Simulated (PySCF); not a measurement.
Gas-phase reaction: C₂F₆ + 6 CH₂F ⇌ 4 CH₃CF₃

Method: PySCF energies plus ideal-gas RRHO corrections (1 bar). † marks an energy on the PBE0/def2-TZVP geometry and frequencies; other levels use their own. CCSD(T) freezes the core. 6-31G* has spherical d functions here. Open shells (unrestricted): CH₂F (multiplicity 2); the rest are closed-shell singlets. B3LYP is the form with VWN-RPA correlation. CH₂F: computed as isolated molecules; such fragments, hydroxides, amides, oligomers or adducts are transient or little studied in the gas. CCSD(T) isn't extrapolated to the basis-set limit. The harmonic model lacks anharmonicity and excited electronic states, which grow with temperature; levels with a mode under 35 cm⁻¹ are left out. Internal rotation in C₂F₆, CH₃CF₃ is treated as a harmonic vibration of one conformer, which makes the entropy rough.

```tsv
level	ΔE electronic, kJ	ΔH°(298 K), kJ	ΔS°(298 K), J/K	ΔG°(2500 K), kJ
B3LYP/6-31G*	-1529	-1466	-603	15
BLYP/def2-TZVP†	-1389	-1327	-603	157
CCSD(T)/def2-SVP†	-1558	-1496	-603	-13
HF/def2-TZVP†	-1193	-1131	-603	352
M06-2X/def2-TZVP†	-1546	-1484	-603	-1
PBE/def2-SVP	-1554	-1494	-606	-9
PBE/def2-TZVP†	-1482	-1420	-603	63
PBE0/def2-QZVP†	-1487	-1425	-603	58
PBE0/def2-TZVP	-1497	-1435	-603	49
r2SCAN/def2-TZVP†	-1460	-1398	-603	85
ωB97M-V/def2-TZVP†	-1555	-1493	-603	-10
```
ΔH° is lowest at CCSD(T)/def2-SVP† and highest at HF/def2-TZVP†. No reference value is set beside these.
